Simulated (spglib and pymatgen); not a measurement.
```cif
data_Er8Pb4Se16
_chemical_formula_sum 'Er8 Pb4 Se16'
_space_group_name_H-M_alt 'Pnma'
_space_group_IT_number 62
_space_group_name_Hall '-P 2ac 2n'
_cell_length_a 12.56748
_cell_length_b 4.11241
_cell_length_c 14.94341
_cell_angle_alpha 90.000
_cell_angle_beta 90.000
_cell_angle_gamma 90.000
loop_
_atom_site_label
_atom_site_type_symbol
_atom_site_symmetry_multiplicity
_atom_site_Wyckoff_symbol
_atom_site_fract_x
_atom_site_fract_y
_atom_site_fract_z
_atom_site_occupancy
Er1 Er 4 c 0.43913 0.25000 0.38961 1
Er2 Er 4 c 0.08151 0.75000 0.40343 1
Pb1 Pb 4 c 0.26382 0.25000 0.17028 1
Se1 Se 4 c 0.13041 0.25000 0.53011 1
Se2 Se 4 c 0.02354 0.25000 0.28593 1
Se3 Se 4 c 0.08954 0.75000 0.07688 1
Se4 Se 4 c 0.20717 0.25000 0.83024 1
```

**Question.** Which lines does a powder of this crystal give with neutron radiation (λ = 1.5401 Å)?

**Answer.** Simulated powder pattern, neutron, λ = 1.5401 Å (kinematic, ideal powder, no thermal factors, coherent scattering alone; the 30 strongest lines at most, above 1 %, up to 2θ = 90°):

```tsv
2θ (°)	I/Imax (%)	hkl
28.11	35	(013)
29.01	100	(113)+(401)
30.71	17	(105)
30.84	46	(402)
31.02	55	(311)
33.13	24	(114)
35.43	43	(214)
35.46	21	(313)
35.93	27	(410)
36.45	33	(411)
38.85	39	(206)
43.02	17	(116)
43.55	28	(414)
43.87	23	(512)
43.99	66	(020)
44.88	35	(216)
49.86	15	(604)
54.68	33	(422)
59.06	16	(713)+(801)
60.11	38	(226)+(802)
68.64	18	(624)
71.55	17	(625)+(911)
71.73	17	(133)
71.82	21	(519)+(328)
72.52	15	(912)
74.97	19	(229)+(807)
77.17	29	(718)
78.98	17	(823)
80.93	16	(1 1 12)
89.96	16	(5 2 10)
```

The structure is the DFT-relaxed one (GGA, GGA+U or r2SCAN) of Materials Project entry mp-569786. (spglib and pymatgen; tolerance 0.01 Å.)
